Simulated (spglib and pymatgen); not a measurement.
This cell was written in a non-standard basis with a shifted origin.

```cif
data_Al2Bi2O6
_chemical_formula_sum 'Al2 Bi2 O6'
_space_group_name_H-M_alt 'P 1'
_space_group_IT_number 1
_cell_length_a 7.68994
_cell_length_b 9.48276
_cell_length_c 5.46000
_cell_angle_alpha 29.729
_cell_angle_beta 135.236
_cell_angle_gamma 144.848
loop_
_space_group_symop_operation_xyz
  'x, y, z'
loop_
_atom_site_label
_atom_site_type_symbol
_atom_site_fract_x
_atom_site_fract_y
_atom_site_fract_z
_atom_site_occupancy
Al1 Al 0.93428 0.87301 0.63816 1
Al2 Al 0.43428 0.87301 0.63816 1
Bi1 Bi 0.66125 0.32695 0.63816 1
Bi2 Bi 0.16125 0.32695 0.63816 1
O1 O 0.24005 0.38523 0.20298 1
O2 O 0.14073 0.85073 0.17266 1
O3 O 0.70555 0.95005 0.53884 1
O4 O 0.20555 0.85073 0.73748 1
O5 O 0.74005 0.95005 0.07334 1
O6 O 0.64073 0.38523 0.10366 1
```

### Question
What is the symmetry of this crystal? Give space group, standard cell and sites.

### Answer
Trigonal, point group 3m, Pearson symbol hR10; the primitive cell holds 10 atoms. Sites, in one of the equivalent choices of origin:

Space group R3c, hexagonal axes (No. 161); a = 5.4151 Å, b = 5.4151 Å, c = 13.4288 Å, α = 90.00°, β = 90.00°, γ = 120.00°

```csv
atom,site,symmetry,x,y,z
Al,6a,3.,0.0000,0.0000,0.2214
Bi,6a,3.,0.0000,0.0000,0.4944
O,18b,1,0.3232,0.2113,0.1269
```

Coordinates from mp-551918 of the Materials Project (computed, not measured). Analysis: spglib and pymatgen, 0.01 Å.
